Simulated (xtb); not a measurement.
C$_{2}$H$_{5}$S, doublet, at a GFN2-xTB geometry. Base run: xtb with GFN0-xTB.

Geometry (Å):
```xyz
8

C      1.6154     0.6394    -0.0351
C      0.2188     0.8935     0.0002
S     -0.8114    -0.7903     0.0210
H     -1.9914    -0.1787    -0.0484
H     -0.1293     1.3684     0.9132
H     -0.1734     1.3640    -0.8972
H      2.1615     0.4593     0.8720
H      2.1093     0.4345    -0.9665
```
Charge 0, spin multiplicity 2.
All else is at xtb's defaults.
Base energy -10.18878 Eh.

The base run was repeated with changes; each row names its change, and settings that it needs were set with it.

| change | ΔE vs base (mEh) |
|---|---|
| base | 0.000 |
| acc = 0.1 | 0.000 |
| acc = 30 | 0.000 |
